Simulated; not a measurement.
Someone proposes this structure and relaxes it. [Al(Me)3]+ (intended: bonds 3 Al–C, 9 C–H), torsions set: C2-Al1-C6-H7 = 120 deg, C2-Al1-C10-H11 = -60 deg.

```xyz
13

Al    -0.0063     0.0003     0.0021
C     -1.3992    -1.4217    -0.1564
H     -1.1336    -2.1821    -0.8982
H     -2.3722    -1.0228    -0.4634
H     -1.5567    -1.9594     0.7849
C     -0.1662     1.6895    -1.0505
H     -0.2161     2.5746    -0.4075
H     -1.0709     1.7167    -1.6674
H      0.6827     1.8429    -1.7255
C      1.5625    -0.2703     1.2069
H      1.2650    -0.4196     2.2506
H      2.2420     0.5885     1.2042
H      2.1685    -1.1366     0.9201
```
Charge +1, spin multiplicity 2.

Describe the outcome of relaxing it with PBE/def2-TZVP, unrestricted as run.

After 31 energy evaluations the energy has fallen by 14.1 kcal/mol and the intended bonds are there. The end point (Cs): minimum. The set torsions now read 121, -58°.

Final geometry:
```xyz
13

Al     0.1534    -0.0616     0.1522
C     -1.4488    -1.2396    -0.2768
H     -1.4077    -1.5493    -1.3269
H     -2.3759    -0.7109    -0.0295
H     -1.2103    -2.0564     0.4291
C     -0.3016     1.4780    -1.1580
H     -0.3597     2.2948    -0.4206
H     -1.2076     1.3414    -1.7494
H      0.6311     1.4580    -1.7447
C      1.6520    -0.2092     1.3446
H      1.3104    -0.3239     2.3858
H      2.3057     0.6741     1.2962
H      2.2586    -1.0954     1.0979
```

At the end point <S²> = 0.75. Bonds are judged by distance (1.2 times the sum of covalent radii, 1.32 for bridging hydrogen, 1.5 where pieces are held stiffly; atoms across a flat four-ring of two O, N, S or halogen bridges, and doubly bridged s-block atoms, are not joined).
